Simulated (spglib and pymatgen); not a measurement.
Simulated powder pattern, Co Kα, λ = 1.79026 Å (kinematic, ideal powder, no thermal factors, no anomalous dispersion; the 14 strongest lines at most, above 1 %, up to 2θ = 90°):

| 2θ (°) | I/Imax (%) |
|---|---|
| 25.07 | 11 |
| 27.57 | 24 |
| 28.50 | 50 |
| 31.21 | 43 |
| 37.99 | 28 |
| 38.31 | 100 |
| 40.75 | 68 |
| 48.17 | 9.6 |
| 49.91 | 9.9 |
| 56.93 | 32 |
| 58.99 | 22 |
| 72.34 | 15 |
| 72.55 | 29 |
| 73.13 | 17 |

### Question
Which structure gives this pattern?
(A) KTlO2, R-3m, hexagonal axes (No. 166), a = b = 3.4535 Å, c = 18.3067 Å, α = β = 90.00°, γ = 120.00°
(B) KHO, Cmc2₁ (No. 36), a = 3.9181 Å, b = 10.3626 Å, c = 3.9730 Å, α = β = γ = 90.00°
(C) KCrO2, R-3m, hexagonal axes (No. 166), a = b = 3.0617 Å, c = 17.8064 Å, α = β = 90.00°, γ = 120.00°
(D) K4Br2O, I4/mmm (No. 139), a = b = 5.1425 Å, c = 16.4995 Å, α = β = γ = 90.00°

### Answer
D, K4Br2O, I4/mmm (No. 139), a = b = 5.1425 Å, c = 16.4995 Å, α = β = γ = 90.00°

Other candidates: KHO, DFT-relaxed, Materials Project mp-626785; KCrO2, DFT-relaxed, Materials Project mp-546552; KTlO2, DFT-relaxed, Materials Project mp-8175.

Coordinates from mp-28627 of the Materials Project (computed, not measured). (spglib and pymatgen; tolerance 0.01 Å.)
